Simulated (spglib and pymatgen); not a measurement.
This cell was written in a non-standard basis with a shifted origin.

```
TmMnO3
1.0
    3.02660    -5.24222   -11.35091
   -3.02660     5.24222     0.00000
    9.07980    -5.24222   -11.35091
Mn O Tm
6 18 6
Direct
  0.05045   0.48329   0.70607
  0.88395   0.64979   0.37257
  0.21745   0.98329   0.03907
  0.55045   0.31679   0.70607
  0.71745   0.14979   0.03907
  0.38395   0.81679   0.37257
  0.52465   0.01307   0.06711
  0.71919   0.51307   0.37257
  0.19665   0.29599   0.03923
  0.21919   0.62399   0.37257
  0.40928   0.14780   0.01175
  0.54846   0.00862   0.37257
  0.90928   0.28698   0.01175
  0.91373   0.31853   0.67803
  0.68764   0.50862   0.73339
  0.40851   0.50785   0.37257
  0.69665   0.79599   0.03923
  0.52998   0.62932   0.70590
  0.04846   0.78698   0.37257
  0.02465   0.81853   0.06711
  0.02998   0.12932   0.70590
  0.41373   0.12399   0.67803
  0.18764   0.64780   0.73339
  0.90851   0.00785   0.37257
  0.60829   0.70763   0.37257
  0.10829   0.20763   0.37257
  0.48672   0.58606   0.03923
  0.32005   0.41939   0.70590
  0.98672   0.08606   0.03923
  0.82005   0.91939   0.70590
```

Problem. Determine the space group and list the independent atoms.

Solution. Hexagonal, point group 6mm, Pearson symbol hP30; the primitive cell holds 30 atoms. Sites, in one of the equivalent choices of origin:

Space group P6₃cm (No. 185); a = 6.0532 Å, b = 6.0532 Å, c = 11.3509 Å, α = 90.00°, β = 90.00°, γ = 120.00°

```
atom  site  symmetry       x       y       z
----  ----  --------  ------  ------  ------
Tm      4b       3..  0.3333  0.6667  0.2278
Tm      2a       3.m  0.0000  0.0000  0.2729
Mn      6c       ..m  0.3335  0.3335  0.4972
O       4b       3..  0.3333  0.6667  0.0179
O       6c       ..m  0.3608  0.3608  0.3327
O       6c       ..m  0.3055  0.3055  0.6620
O       2a       3.m  0.0000  0.0000  0.4727
```

Coordinates from mp-554211 of the Materials Project (computed, not measured). Analysis: spglib and pymatgen, 0.01 Å.
